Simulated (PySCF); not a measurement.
Gas-phase reaction: Na2(OH)2 ⇌ Na2 + O2 + H2

Energies from PySCF, thermal terms from the rigid-rotor harmonic-oscillator model, ideal gas at 1 bar. 'Table' is the NASA 1993 thermochemical table (part measured, part estimated). After a fit of one offset per element over all species, the range-separated, M06-2X, PBE0/def2-QZVP and CCSD(T)/def2-TZVPP enthalpies, where run, lie to one side of the table for Na2 (-22 kJ/mol): a fault of the table's entry, another state or a shared error of the levels is possible; this was not checked at source. † marks an energy on the PBE0/def2-TZVP geometry and frequencies. Open shells (unrestricted): O2 (multiplicity 3); the rest are closed-shell singlets. B3LYP is the form with VWN-RPA correlation. The table's entry may be an old estimate for Na2(OH)2, Na2 (not checked at source).

B3LYP/def2-TZVP† gives ΔH°(298 K) = 687.2 kJ.

Task: What does ωB97M-V/def2-TZVP† give, and where does the table lie?

Result: ωB97M-V/def2-TZVP†: 727.5 kJ. Table: 749.6 kJ.
